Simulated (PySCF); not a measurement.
Gas-phase reaction: 2 HCOOH + C₂H₆ = 2 O₂ + C₄H₁₀ (isobutane)

Computed with PySCF and rigid-rotor harmonic-oscillator thermochemistry at 1 bar. Table values come from the NASA 1993 polynomials. † marks an energy on the PBE0/def2-TZVP geometry and frequencies; other levels use their own. MP2 and CCSD(T) freeze the core. 6-31G* has spherical d functions here. Open shells (unrestricted): O₂ (multiplicity 3); the rest are closed-shell singlets. MP2 isn't extrapolated to the basis-set limit; its ΔH°(298 K) is 683.3 kJ in def2-SVP and 723.9 kJ in def2-TZVPP. CCSD(T) isn't extrapolated to the basis-set limit. The harmonic model lacks anharmonicity and excited electronic states, which grow with temperature; levels with a mode under 35 cm⁻¹ are left out. Internal rotation in HCOOH, C₂H₆, C₄H₁₀ (isobutane) is treated as a harmonic vibration of one conformer, which makes the entropy rough.

ΔH° and ΔS° at 298 K: table 706 kJ, -21 J/K; CCSD(T)/def2-SVP† 662 kJ, -21 J/K; HF/6-31G* 571 kJ, -23 J/K; MP2/def2-SVP† 683 kJ, -21 J/K.

Task: With the heat capacities included, give log10 K at 500, 1000, 1200, 1800, 2500 K for each.

Result: 
| T (K) | table | CCSD(T)/def2-SVP† | HF/6-31G* | MP2/def2-SVP† |
|---|---|---|---|---|
| 500 | -74.8 | -70.2 | -60.8 | -72.4 |
| 1000 | -37.8 | -35.4 | -30.8 | -36.5 |
| 1200 | -31.6 | -29.6 | -25.7 | -30.5 |
| 1800 | -21.3 | -19.8 | -17.3 | -20.4 |
| 2500 | -15.6 | -14.3 | -12.5 | -14.7 |
Ten kJ in ΔG° is worth 1.04 decades in K at 500 K and 0.21 at 2500 K. Holding ΔH° and ΔS° at their 298 K values would give -15.9 (table), -14.9 (CCSD(T)/def2-SVP†), -13.2 (HF/6-31G*) at 2500 K.
